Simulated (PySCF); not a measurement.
Gas-phase reaction: 2 BH₃ + 3 F₂ = 2 BF₃ + 6 H

Method: PySCF energies plus ideal-gas RRHO corrections (1 bar). Table values come from the NASA 1993 polynomials. † marks an energy on the PBE0/def2-TZVP geometry and frequencies; other levels use their own. CCSD(T) freezes the core. 6-31G* has spherical d functions here. Open shells (unrestricted): H (multiplicity 2); the rest are closed-shell singlets. B3LYP is the form with VWN-RPA correlation. CCSD(T) isn't extrapolated to the basis-set limit; its ΔH°(298 K) is -1241.2 kJ in def2-SVP and -1166.0 kJ in def2-TZVPP. The harmonic model lacks anharmonicity and excited electronic states, which grow with temperature; levels with a mode under 35 cm⁻¹ are left out. The table's entry may be an old estimate for BH₃ (not checked at source).

ΔH° and ΔS° at 298 K: table -1177 kJ, 213 J/K; B3LYP/6-31G* -1098 kJ, 214 J/K; BLYP/def2-TZVP† -1047 kJ, 215 J/K; CCSD(T)/def2-TZVPP† -1166 kJ, 215 J/K; HF/6-31G* -1585 kJ, 215 J/K.

Task: With the heat capacities included, give log10 K at 600, 1200, 1600, 1800, 2000 K for each.

Result: 
```csv
T (K),table,B3LYP/6-31G*,BLYP/def2-TZVP†,CCSD(T)/def2-TZVPP†,HF/6-31G*
600,114.2,107.4,103.0,113.4,149.9
1200,64.4,61.0,58.8,64.0,82.3
1600,52.2,49.6,48.0,51.9,65.7
1800,48.2,45.9,44.5,47.9,60.2
2000,45.0,42.9,41.7,44.8,55.8
```
Ten kJ in ΔG° is worth 0.87 decades in K at 600 K and 0.26 at 2000 K. Holding ΔH° and ΔS° at their 298 K values would give 41.9 (table), 39.9 (B3LYP/6-31G*), 38.6 (BLYP/def2-TZVP†) at 2000 K.
